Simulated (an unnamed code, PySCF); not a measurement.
Gas-phase reaction in SMILES: [CH]1[C@@H]2C[C@H]12 → [CH]1C=CC1
Geometries: B3LYP-D3(BJ)/def2-TZVP minima from the unnamed code, one conformer each, not searched for the lowest. Markedly spin-contaminated UHF reference, which strains HF, MP2 and, less, CCSD(T): [CH]1C=CC1.

Property: isomerisation energy (enthalpy at 298 K, with B3LYP-D3(BJ) rigid-rotor harmonic-oscillator terms from PySCF), in kJ/mol. Valence correlation only, unless marked. Open shells are spin-unrestricted. No spin-orbit coupling. No relativistic terms. 

| level | program | isomerisation energy (kJ/mol) |
|---|---|---|
| revPBE/def2-TZVPD | unnamed code | -96.2 |
| r2SCAN-D3(BJ)/def2-TZVPD | unnamed code + dftd3 | -99.4 |
| B3LYP-D3(BJ)/def2-TZVPD | unnamed code + dftd3 | -110.7 |
| B3LYP-D4/def2-TZVPD | unnamed code + dftd4 | -111.0 |
| LC-wPBE/def2-TZVPD | unnamed code | -89.6 |
| CCSD/aug-cc-pVDZ | unnamed code | -106.9 |
